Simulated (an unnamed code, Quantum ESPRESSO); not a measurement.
An unnamed-code input for a self-consistent single point of Li2MgZrO4 (P1, 8 atoms in the cell) (DFT, LDA (PW92), plane waves, PAW files made with PBE):

Input for the unnamed code:
```yaml
# Li2MgZrO4
crystal:
  lattice:
    - [-2.088561, 2.088561, 4.431006]
    - [2.088561, -2.088561, 4.431006]
    - [2.088561, 2.088561, -4.431006]
  atoms:
    - { symbol: Li, position: [0.510066, 0.496330, 0.004606] }
    - { symbol: Li, position: [0.737989, 0.243475, 0.489658] }
    - { symbol: Mg, position: [0.253829, 0.741737, 0.499030] }
    - { symbol: Zr, position: [-0.000142, -0.002215, 0.006900] }
    - { symbol: O, position: [0.764153, 0.773972, -0.000310] }
    - { symbol: O, position: [0.224338, 0.223659, -0.009714] }
    - { symbol: O, position: [0.014025, 0.523852, 0.499075] }
    - { symbol: O, position: [0.495743, 0.999190, 0.510755] }
kpoints:
  mp_grid: { grid: [4, 4, 5] }
hamiltonian:
  xc: lda
  pseudopotentials: { paw: { folder: ./paw }, kind: paw }
scf:
  occupations: { method: fermi_dirac, width: 0.05 }
output:
  forces: true
  eigenvalues: true
  stress: true
```

Question: Give the Quantum ESPRESSO input for the same structure, mesh, smearing and functional.

Answer: This is the input that was run; spellings and numerical settings could be chosen otherwise.

```fortran
&CONTROL
 calculation = 'scf'
 prefix = 'scf'
 outdir = './work'
 pseudo_dir = './'
 tprnfor = .true.
 tstress = .true.
/
&SYSTEM
 ibrav = 0
 nat = 8
 ntyp = 4
 ecutwfc = 40
 ecutrho = 320
 occupations = 'smearing'
 smearing = 'fermi-dirac'
 degauss = 0.0036749
/
&ELECTRONS
 conv_thr = 1.0d-9
 mixing_beta = 0.5
/
ATOMIC_SPECIES
Li     6.9400  li_lda_v1.4.uspp.F.UPF
Mg    24.3050  mg_lda_v1.4.uspp.F.UPF
Zr    91.2240  zr_lda_v1.uspp.F.UPF
O     15.9990  o_lda_v1.2.uspp.F.UPF
CELL_PARAMETERS {angstrom}
  -2.0885610000     2.0885610000     4.4310060000
   2.0885610000    -2.0885610000     4.4310060000
   2.0885610000     2.0885610000    -4.4310060000
ATOMIC_POSITIONS {crystal}
Li    0.5100660000    0.4963300000    0.0046060000
Li    0.7379890000    0.2434750000    0.4896580000
Mg    0.2538290000    0.7417370000    0.4990300000
Zr   -0.0001420000   -0.0022150000    0.0069000000
O     0.7641530000    0.7739720000   -0.0003100000
O     0.2243380000    0.2236590000   -0.0097140000
O     0.0140250000    0.5238520000    0.4990750000
O     0.4957430000    0.9991900000    0.5107550000
K_POINTS {automatic}
4 4 5  0 0 0
```

Basis settings and potentials, where a program has them, do not carry over. This input uses DFT, LDA (PZ), plane waves, GBRV 1.5 ultrasoft (LDA) pseudopotentials. LDA parametrisations can differ slightly between programs.

The starting cell comes from a database of computed structures (which also holds hypothetical and non-ambient phases and stackings), without a prior relaxation at this level. Its atoms were displaced at random from the sites of space group no. 119. For this run, on top of that: lattice scaled by 0.98.
